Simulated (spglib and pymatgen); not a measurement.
**Ga3Pt5: one structure**

An unreduced description of a crystal follows.

```cif
data_Ga3Pt5
_chemical_formula_sum 'Ga3 Pt5'
_space_group_name_H-M_alt 'P 1'
_space_group_IT_number 1
_cell_length_a 8.93342
_cell_length_b 6.77043
_cell_length_c 6.77043
_cell_angle_alpha 67.366
_cell_angle_beta 37.845
_cell_angle_gamma 37.845
loop_
_space_group_symop_operation_xyz
  'x, y, z'
loop_
_atom_site_label
_atom_site_type_symbol
_atom_site_fract_x
_atom_site_fract_y
_atom_site_fract_z
_atom_site_occupancy
Ga1 Ga 0.65688 0.08508 0.53801 1
Ga2 Ga 0.58440 0.87132 0.32425 1
Ga3 Ga 0.51192 0.65756 0.11049 1
Pt1 Pt 0.58440 0.37132 0.82425 1
Pt2 Pt 0.08440 0.37132 0.32425 1
Pt3 Pt 0.08440 0.87132 0.82425 1
Pt4 Pt 0.08440 0.57752 0.61805 1
Pt5 Pt 0.08440 0.16512 0.03045 1
```

Determine the space group and list the independent atoms.

Orthorhombic, point group mmm, Pearson symbol oS16; the primitive cell holds 8 atoms. Sites, in one of the equivalent choices of origin:

Space group Cmmm (No. 65); a = 7.510 Å, b = 8.006 Å, c = 3.965 Å, α = β = γ = 90.00°

| atom | site | symmetry | x | y | z |
|---|---|---|---|---|---|
| Ga | 2a | mmm | 0.0000 | 0.0000 | 0.0000 |
| Ga | 4j | m2m | 0.5000 | 0.2138 | 0.5000 |
| Pt | 2b | mmm | 0.0000 | 0.5000 | 0.0000 |
| Pt | 4e | ..2/m | 0.2500 | 0.2500 | 0.0000 |
| Pt | 4h | 2mm | 0.2938 | 0.5000 | 0.5000 |

Coordinates from mp-30663 of the Materials Project (computed, not measured). Worked out with spglib and pymatgen to 0.01 Å.
